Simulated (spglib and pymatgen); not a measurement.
**TlF in P4/nmm**

Space group P4/nmm, origin choice 1 (No. 129); a = b = 3.689 Å, c = 6.224 Å, α = β = γ = 90.00°

| atom | site | symmetry | x | y | z |
|---|---|---|---|---|---|
| Tl | 2c | 4mm | 0.5000 | 0.0000 | 0.2558 |
| F | 2c | 4mm | 0.0000 | 0.5000 | 0.1358 |

**Question.** List all atoms of the conventional cell.

**Answer.** 4 atoms, in fractional coordinates:

```csv
atom,x,y,z
Tl,0.0000,0.5000,0.7442
Tl,0.5000,0.0000,0.2558
F,0.0000,0.5000,0.1358
F,0.5000,0.0000,0.8642
```

Structure: Materials Project mp-557835, relaxed with DFT. Analysis: spglib and pymatgen, 0.01 Å.
